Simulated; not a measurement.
System: SiClF₃, charge 0, singlet. SiClF3 (SMILES F[Si](F)(F)Cl).
B3LYP-D3(BJ)/def2-TZVP minimum from the program:
```xyz
5

F     -0.8784     1.4362    -0.3376
Si    -0.3311     0.0118     0.0395
F     -1.0319    -1.0516    -0.8819
F     -0.7165    -0.2912     1.5330
Cl     1.6633    -0.0592    -0.1985
```

Atomisation energy term by term, kcal/mol (programs: the program). Radicals and triplets start from unrestricted determinants; spin-orbit coupling is neglected. Correlated methods leave the cores frozen. Rows without X2C or -DK are non-relativistic. CBS(X,Y): correlation extrapolated as X^-3, Hartree-Fock from the larger set (Q,5: extrapolated as (X+1)exp(-9√X)). A bracket is a step between two methods taken in the basis named. 'core' is core correlation in cc-pwCVTZ (1s frozen past Ne), 'X2C' scalar relativity in cc-pVTZ-DK, both at CCSD(T).

```tsv
term	basis	kcal/mol
Hartree-Fock	CBS(cc-pV(Q+d)Z,cc-pV(5+d)Z)	395.16
CCSD correlation	CBS(cc-pV(Q+d)Z,cc-pV(5+d)Z)	124.20
(T)	CBS(cc-pV(Q+d)Z,cc-pV(5+d)Z)	10.80
CCSDT(Q) - CCSD(T)	cc-pV(D+d)Z	0.63
core correlation	cc-pwCVTZ	0.20
scalar relativity	X2C, cc-pVTZ-DK	-1.80
sum: De		529.2
```
